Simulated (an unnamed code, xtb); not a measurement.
One start, two levels: HfF3(CH3), start shape: square pyramidal with the centre at the apex.

```xyz
8

Hf    -0.6575     0.8046     0.9280
F     -1.0751     1.7171    -1.1865
F     -2.9774     0.5221     0.8015
F     -0.8512    -1.4039     1.6783
C      1.1910    -0.2918    -0.4110
H      2.1568     0.0859    -0.0750
H      1.1536    -1.3716    -0.2667
H      1.0597    -0.0624    -1.4685
```
Charge 0, spin multiplicity 1.

With GFN2-xTB in xtb the first stationary point (minimum) lies 2.82 eV below the start; the intended bonds are there, in a shape that is tetrahedral; point group C3v.

Task: What does B3LYP (VWN5)/def2-TZVP with def2 ECPs, restricted as run in the unnamed code give from the same start?

Result: The same connectivity: the first stationary point (minimum) lies 7.00 eV below the start; the intended bonds are there, in a shape that is tetrahedral; point group C3v.
Bond lengths (Å): Hf1–F2 1.914, Hf1–F3 1.914, Hf1–F4 1.914, Hf1–C5 2.218, C5–H6 1.095, C5–H7 1.095, C5–H8 1.095; angles (°): F2–Hf1–F3 112.7, F2–Hf1–F4 112.7, F2–Hf1–C5 106.1, F3–Hf1–F4 112.7, F3–Hf1–C5 106.0, F4–Hf1–C5 106.1, Hf1–C5–H6 111.2, Hf1–C5–H7 111.2, Hf1–C5–H8 111.2, H6–C5–H7 107.7, H6–C5–H8 107.7, H7–C5–H8 107.7. Spin–orbit coupling is left out, which matters for heavy atoms. Bonds are judged by distance (1.2 times the sum of covalent radii, 1.32 for bridging hydrogen, 1.5 where pieces are held stiffly; atoms across a flat four-ring of two O, N, S or halogen bridges, and doubly bridged s-block atoms, are not joined).
